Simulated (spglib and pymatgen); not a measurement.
## Al₅W in P6₃22

Space group P6₃22 (No. 182); a = 4.8637 Å, b = 4.8637 Å, c = 8.8322 Å, α = 90.00°, β = 90.00°, γ = 120.00°

```csv
atom,site,symmetry,x,y,z
Al,2b,3.2,0.0000,0.0000,0.2500
Al,2d,3.2,0.6667,0.3333,0.2500
Al,6g,.2.,0.0000,0.6625,0.0000
W,2c,3.2,0.3333,0.6667,0.2500
```

Question: Expand the sites to the full conventional cell.

Answer: 12 atoms, in fractional coordinates:

| atom | x | y | z |
|---|---|---|---|
| Al | 0.0000 | 0.0000 | 0.2500 |
| Al | 0.0000 | 0.0000 | 0.7500 |
| Al | 0.3333 | 0.6667 | 0.7500 |
| Al | 0.6667 | 0.3333 | 0.2500 |
| Al | 0.0000 | 0.3375 | 0.5000 |
| Al | 0.0000 | 0.6625 | 0.0000 |
| Al | 0.3375 | 0.0000 | 0.5000 |
| Al | 0.3375 | 0.3375 | 0.0000 |
| Al | 0.6625 | 0.0000 | 0.0000 |
| Al | 0.6625 | 0.6625 | 0.5000 |
| W | 0.3333 | 0.6667 | 0.2500 |
| W | 0.6667 | 0.3333 | 0.7500 |

Structure: Materials Project mp-30337, relaxed with DFT. (spglib and pymatgen; tolerance 0.01 Å.)
